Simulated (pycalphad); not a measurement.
An equivalent pycalphad script:

```python
from pycalphad import Database, equilibrium, calculate, variables as v
import numpy as np
db = Database('COST507.tdb')
comps = ['SN', 'ZN', 'VA']
phases = ['BCT_A5', 'HCP_ZN', 'LIQUID']
eq = equilibrium(db, comps, phases, {v.X('ZN'): 0.015, v.T: np.arange(650, 299, -10), v.P: 101325, v.N: 1}, output=['HM', 'SM'])
```

Computed with pycalphad from the COST 507 light-alloy database (1999), at 1 atm. The data set is of 1999 and partly superseded. Phase fractions are per mole of atoms.

Results at three of the temperatures:

```
T = 570.00 K, P = 101325 Pa, N = 1 mol of atoms
G = -33005 J/mol, H = 15039 J/mol, S = 84.29 J/(mol K)  (SER reference)
chemical potentials (J/mol): Sn -32912, Zn -39062
phase             fraction      x(Sn)      x(Zn)
LIQUID              1.0000     0.9850     0.0150
```

```
T = 540.00 K, P = 101325 Pa, N = 1 mol of atoms
G = -30499 J/mol, H = 14170 J/mol, S = 82.72 J/(mol K)  (SER reference)
chemical potentials (J/mol): Sn -30419, Zn -35757
phase             fraction      x(Sn)      x(Zn)
LIQUID              1.0000     0.9850     0.0150
```

```
T = 440.00 K, P = 101325 Pa, N = 1 mol of atoms
G = -23288 J/mol, H = 4049 J/mol, S = 62.13 J/(mol K)  (SER reference)
chemical potentials (J/mol): Sn -23352, Zn -19075
phase             fraction      x(Sn)      x(Zn)
BCT_A5              0.9899     0.9951     0.0049
HCP_ZN              0.0101   0.000239     0.9998
```

Changes of the phase set, refined by bisection:

```csv
T (°C),phases above,phases below
227.7,LIQUID,BCT_A5 + LIQUID
198.5,BCT_A5 + LIQUID,BCT_A5 + HCP_ZN
```

HCP_ZN is hcp (Zn); BCT_A5 is bct (Sn).
